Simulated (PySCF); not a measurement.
Gas-phase reaction: H₂SiNH = HSiNH₂

Computed with PySCF (xtb for GFN2) and rigid-rotor harmonic-oscillator thermochemistry at 1 bar. † marks an energy on the PBE0/def2-TZVP geometry and frequencies; other levels use their own. All species are closed-shell singlets. H₂SiNH, HSiNH₂: computed as isolated molecules; such fragments, hydroxides, amides, oligomers or adducts are transient or little studied in the gas.

| level | ΔH°(298 K), kJ |
|---|---|
| BLYP/def2-TZVP† | (withheld) |
| GFN2-xTB | (withheld) |
| PBE/def2-SVP | -62 |
| PBE0/def2-QZVP† | -61 |
| PBE0/def2-SVP† | -73 |
| ωB97M-V/def2-TZVP† | (withheld) |

**Question.** Some entries are withheld; supply them.

**Answer.** 
- BLYP/def2-TZVP†, ΔH°(298 K), kJ: -48
- GFN2-xTB, ΔH°(298 K), kJ: 108
- ωB97M-V/def2-TZVP†, ΔH°(298 K), kJ: -66
